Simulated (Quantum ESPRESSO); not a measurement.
# Al2Te2, 1 layer: a series in the field along the normal, part 2 of 4

What law, if any, do the results for Al2Te2, 1 layer follow against the field along the normal?

Quantum ESPRESSO 7.5; plane-wave DFT, PBE, GBRV ultrasoft pseudopotentials.

So far. Step 2 (Relaxing cell and ions of the reference):  The last row is no step: it is a fresh SCF in the final cell with a new plane-wave basis, +0 meV from the row before.

### 3. Self-consistent run, 0 V/Å

The self-consistent run of this member.

Level of this step: plane-wave DFT, PBE, GBRV ultrasoft pseudopotentials (Quantum ESPRESSO 7.5).

m0.scf.in

```
&control
  prefix = 'm0.scf'
  outdir = './out'
  pseudo_dir = './pseudo'
  calculation = 'scf'
  tprnfor = .true.
  tefield = .true.
  dipfield = .true.
/
&system
  ibrav = 0
  nat = 4
  ntyp = 2
  ecutwfc = 40
  ecutrho = 200
  occupations = 'smearing'
  smearing = 'fd'
  degauss = 0.002
  edir = 3
  emaxpos = 0.97
  eopreg = 0.04
  eamp = 0.0
  nbnd = 15
/
&electrons
  conv_thr = 1e-09
  mixing_beta = 0.4
  electron_maxstep = 120
  mixing_mode = 'plain'
/
ATOMIC_SPECIES
  Te  127.6000  te_pbe_v1.uspp.F.UPF
  Al  26.9815  al_pbe_v1.uspp.F.UPF
CELL_PARAMETERS angstrom
  4.06210441800000 0.00000000000000 0.00000000000000
  -2.03105220900000 3.51788561900000 0.00000000000000
  0.00000000000000 0.00000000000000 21.69683879100000
ATOMIC_POSITIONS crystal
  Te  0.333333333300 0.666666666700 0.381750449900
  Al  0.000000000000 0.000000000000 0.441318760500
  Al  0.000000000000 0.000000000000 0.558681239500
  Te  0.333333333300 0.666666666700 0.618249550100
K_POINTS automatic
  6 6 1 0 0 0
```

Started as:

```console
$ OMP_NUM_THREADS=1 mpirun -n 4 pw.x -nk 2 -in m0.scf.in > m0.scf.out
```

What it wrote:

```text
[banner, memory and clock lines left out]
Program PWSCF v.7.5 starts
[citation notice left out]

[...]
bravais-lattice index     =            0
     lattice parameter (alat)  =       7.6763  a.u.
     unit-cell volume          =    2092.3092 (a.u.)^3
     number of atoms/cell      =            4
     number of atomic types    =            2
     number of electrons       =        18.00
     number of Kohn-Sham states=           15
     kinetic-energy cutoff     =      40.0000  Ry
     charge density cutoff     =     200.0000  Ry
     scf convergence threshold =      1.0E-09
     mixing beta               =       0.4000
     number of iterations used =            8  plain     mixing
     Exchange-correlation= SLA  PW   PBE  PBE
                           (   1   4   3   4   0   0   0)

[...]
PseudoPot. # 1 for Te read from file:
     ./pseudo/te_pbe_v1.uspp.F.UPF
     Pseudo is Ultrasoft + core correction, Zval =  6.0
     Generated by new atomic code, or converted to UPF format
     Using radial grid of  891 points,  5 beta functions with:
                l(1) =   0
                l(2) =   0
                l(3) =   1
                l(4) =   1
                l(5) =   2
     Q(r) pseudized with  6 coefficients,  rinner =    1.800   1.800   1.800
                                                       1.800   1.800

     PseudoPot. # 2 for Al read from file:
     ./pseudo/al_pbe_v1.uspp.F.UPF
     Pseudo is Ultrasoft + core correction, Zval =  3.0
     Generated by new atomic code, or converted to UPF format
     Using radial grid of  893 points,  3 beta functions with:
                l(1) =   0
                l(2) =   1
                l(3) =   2
     Q(r) pseudized with  8 coefficients,  rinner =    0.900   0.900   0.900
                                                       0.900   0.900

     atomic species   valence    mass     pseudopotential
     Te                6.00   127.60000     Te( 1.00)
     Al                3.00    26.98150     Al( 1.00)

     No symmetry found

[...]
number of k points=    20  Fermi-Dirac smearing, width (Ry)=  0.0020
[...]
Dense  grid:    99929 G-vectors     FFT dimensions: (  36,  36, 192)

     Smooth grid:    71553 G-vectors     FFT dimensions: (  32,  32, 180)

     Initial potential from superposition of free atoms

     starting charge      17.9946, renormalised to      18.0000

     negative rho (up, down):  1.593E-04 0.000E+00

     Adding external electric field

     Computed dipole along edir(3) :
        Dipole               -0.0000 Ry au,         -0.0000 Debye
        Dipole field         -0.0000 Ry au,

        Potential amp.        0.0000 Ry
        Total length         39.3610 bohr

     Starting wfcs are   16 randomized atomic wfcs

     per-process dynamical memory:    43.7 Mb

     Self-consistent Calculation

     iteration #  1     ecut=    40.00 Ry     beta= 0.40
     Davidson diagonalization with overlap
     ethr =  1.00E-02,  avg # of iterations =  3.5

     Threshold (ethr) on eigenvalues was too large:
     Diagonalizing with lowered threshold

     Davidson diagonalization with overlap
     ethr =  3.35E-04,  avg # of iterations =  2.9

     negative rho (up, down):  1.728E-04 0.000E+00

     Adding external electric field

     Computed dipole along edir(3) :
        Dipole               -0.0001 Ry au,         -0.0003 Debye
        Dipole field         -0.0000 Ry au,

        Potential amp.        0.0000 Ry
        Total length         39.3610 bohr

     total energy              =     -66.52207254 Ry
     estimated scf accuracy    <       0.06671467 Ry

     iteration #  2     ecut=    40.00 Ry     beta= 0.40
[...]
negative rho (up, down):  1.818E-04 0.000E+00

[...]
Dipole                0.0001 Ry au,          0.0002 Debye
[...]
total energy              =     -66.52188165 Ry
     estimated scf accuracy    <       0.02076174 Ry

     iteration #  3     ecut=    40.00 Ry     beta= 0.40
[...]
negative rho (up, down):  1.923E-04 0.000E+00

[...]
Dipole               -0.0002 Ry au,         -0.0005 Debye
[...]
total energy              =     -66.52283652 Ry
     estimated scf accuracy    <       0.00751754 Ry

     iteration #  4     ecut=    40.00 Ry     beta= 0.40
[...]
negative rho (up, down):  1.923E-04 0.000E+00

[...]
Dipole                0.0006 Ry au,          0.0016 Debye
[...]
total energy              =     -66.52382804 Ry
     estimated scf accuracy    <       0.00029460 Ry

     iteration #  5     ecut=    40.00 Ry     beta= 0.40
[...]
negative rho (up, down):  1.947E-04 0.000E+00

[...]
Dipole               -0.0023 Ry au,         -0.0058 Debye
[...]
total energy              =     -66.52386872 Ry
     estimated scf accuracy    <       0.00003178 Ry

     iteration #  6     ecut=    40.00 Ry     beta= 0.40
[...]
negative rho (up, down):  1.963E-04 0.000E+00

[...]
Dipole                0.0007 Ry au,          0.0017 Debye
[...]
total energy              =     -66.52387737 Ry
     estimated scf accuracy    <       0.00001348 Ry

     iteration #  7     ecut=    40.00 Ry     beta= 0.40
[...]
negative rho (up, down):  1.974E-04 0.000E+00

[...]
Dipole                0.0001 Ry au,          0.0003 Debye
[...]
total energy              =     -66.52387664 Ry
     estimated scf accuracy    <       0.00000411 Ry

     iteration #  8     ecut=    40.00 Ry     beta= 0.40
[...]
negative rho (up, down):  1.975E-04 0.000E+00

[...]
Dipole               -0.0000 Ry au,         -0.0000 Debye
[...]
total energy              =     -66.52387768 Ry
     estimated scf accuracy    <       0.00000207 Ry

     iteration #  9     ecut=    40.00 Ry     beta= 0.40
[...]
negative rho (up, down):  1.979E-04 0.000E+00

[...]
Dipole               -0.0000 Ry au,         -0.0001 Debye
[...]
total energy              =     -66.52387806 Ry
     estimated scf accuracy    <       0.00000003 Ry

     iteration # 10     ecut=    40.00 Ry     beta= 0.40
[...]
negative rho (up, down):  1.981E-04 0.000E+00

[...]
Dipole               -0.0000 Ry au,         -0.0000 Debye
[...]
total energy              =     -66.52387807 Ry
     estimated scf accuracy    <       0.00000002 Ry

     iteration # 11     ecut=    40.00 Ry     beta= 0.40
[...]
negative rho (up, down):  1.984E-04 0.000E+00

[...]
Dipole                0.0000 Ry au,          0.0000 Debye
[...]
End of self-consistent calculation

          k = 0.0000 0.0000 0.0000 (  8993 PWs)   bands (ev):

   -13.1030 -12.9749  -6.6139  -4.4832  -2.0713  -2.0713  -1.9492  -1.9492
    -1.7785   1.0130   1.3166   2.1506   2.1506   3.2459   3.2459

          k = 0.0000 0.1925 0.0000 (  8939 PWs)   bands (ev):

   -12.8836 -12.7641  -6.4835  -4.4795  -3.5748  -3.3325  -2.4756  -2.3222
    -1.6967   1.1483   1.7106   2.5952   2.7519   3.0054   3.4932

[...]
the Fermi energy is    -0.8106 ev

!    total energy              =     -66.52387807 Ry
     estimated scf accuracy    <          3.3E-10 Ry
     smearing contrib. (-TS)   =      -0.00000000 Ry
     internal energy E=F+TS    =     -66.52387807 Ry

     The total energy is F=E-TS. E is the sum of the following terms:
     one-electron contribution =    -210.76684640 Ry
     hartree contribution      =     108.98000126 Ry
     xc contribution           =     -37.36693594 Ry
     ewald contribution        =      72.62990302 Ry
     electric field correction =       0.00000000 Ry

     convergence has been achieved in  11 iterations

     negative rho (up, down):  1.984E-04 0.000E+00

     Forces acting on atoms (cartesian axes, Ry/au):

     atom    1 type  1   force =     0.00000005   -0.00000002   -0.00357027
     atom    2 type  2   force =    -0.00000002   -0.00000002   -0.00218746
     atom    3 type  2   force =    -0.00000004   -0.00000001    0.00218888
     atom    4 type  1   force =     0.00000001    0.00000005    0.00356885

     Total force =     0.005921     Total SCF correction =     0.000033

[...]
```

The job ended after 13 s (4 MPI ranks of AMD EPYC 7B13 (Zen 3), shared host; peak memory 0.55 GiB; 51 s of CPU time).

This step gave:

```
free energy                          : -905.1035 eV
Fermi energy                         : -0.8106 eV
dipole along the normal              : 0 e·Å
valence top, on the run's zero       : -1.697 eV
conduction bottom, on the run's zero : 0.2201 eV
gap by band count                    : 1.917 eV
```

### 4. Potential by pp.x, 0 V/Å

plot_num = 11 writes the bare and Hartree potential, from which vacuum levels or, in a crystal, the mean potential are read.

m0.pot.in

```
&inputpp
  prefix = 'm0.scf'
  outdir = './out'
  filplot = 'm0.pot.dat'
  plot_num = 11
/
```

Started as:

```console
$ OMP_NUM_THREADS=1 mpirun -n 4 pp.x -in m0.pot.in > m0.pot.out
```

What it wrote:

```text
[banner, memory and clock lines left out]
Program POST-PROC v.7.5 starts

          URL

     ./out/m0.scf.save/

     IMPORTANT: XC functional enforced from input :
     Exchange-correlation= PBE
                           (   1   4   3   4   0   0   0)
     Any further DFT definition will be discarded
     Please, verify this is what you really want

     negative rho (up, down):  1.984E-04 0.000E+00

     Adding external electric field

     Computed dipole along edir(3) :
        Dipole                0.0000 Ry au,          0.0000 Debye
        Dipole field          0.0000 Ry au,

        Potential amp.       -0.0000 Ry
        Total length         39.3610 bohr

     Calling punch_plot, plot_num =  11

     Adding external electric field

     Computed dipole along edir(3) :
        Dipole                0.0000 Ry au,          0.0000 Debye
        Dipole field          0.0000 Ry au,

        Potential amp.       -0.0000 Ry
        Total length         39.3610 bohr

     Writing data to file  m0.pot.dat
     Message from routine chdens:
     namelist plot not found or invalid, exiting
```

Run time: 1.7 s. Hardware: 4 MPI ranks; peak memory 0.09 GiB; 5.7 s of CPU time.

Numbers from this step:

| Property | Result |
| --- | --- |
| slope of the potential above | 7.99e-5 eV/Å |
| upper vacuum line continued to the top atoms, over the valence top | 5.391 eV |
| slope of the potential below | -5.74e-5 eV/Å |
| lower vacuum line continued to the bottom atoms, over the valence top | 5.391 eV |
| vacuum level at the upper face over the valence top of the mesh | 5.391 eV |
| vacuum level at the lower face over the valence top of the mesh | 5.391 eV |

The potential energy, planar mean oscillates, so the rows of the table below give means over windows of 1 Å about each position, cut where the curve ends. Its maxima inside the range that stand out by 2 % of the span (Å: eV): 8.2: 17.4, 10.8: 3.17, 13.4: 17.4. Its minima: 7.3: 2.25, 9.4: -5.86, 12.3: -5.86, 14.4: 2.25.

Electrostatic potential energy of an electron, with the sawtooth; zero at the highest filled level of the SCF mesh. Potential energy, planar mean against z; means over each step:

| z (Å) | potential energy, planar mean (eV) |
| --- | --- |
| 0 | 5.39 |
| 1 | 5.39 |
| 2 | 5.39 |
| 3 | 5.39 |
| 4 | 5.39 |
| 5 | 5.38 |
| 6 | 5.27 |
| 7 | 3.79 |
| 8 | 12.5 |
| 9 | 1.34 |
| 10 | -2.17 |
| 11 | 2.31 |
| 12 | -4.19 |
| 13 | 8.02 |
| 14 | 8.28 |
| 15 | 4.53 |
| 16 | 5.34 |
| 17 | 5.39 |
| 18 | 5.39 |
| 19 | 5.39 |
| 20 | 5.39 |
| 21 | 5.39 |

(Continued in part 3 of 4.)

[Logs are printed without paths, hosts, clocks, repeated set-up lines and the standing remarks that a program may print on its own settings, such as how far it seeks lower states.]

[Hosts, paths, dates, database ids (printed as entryN), source tags and the programs' standing remarks are cut or masked in the printed files.]

[Maps of the electrostatic potential energy from the unnamed code leave out the sawtooth potential of an applied field or a dipole correction, so their vacuum need not be flat; planar profiles and work functions include it.]
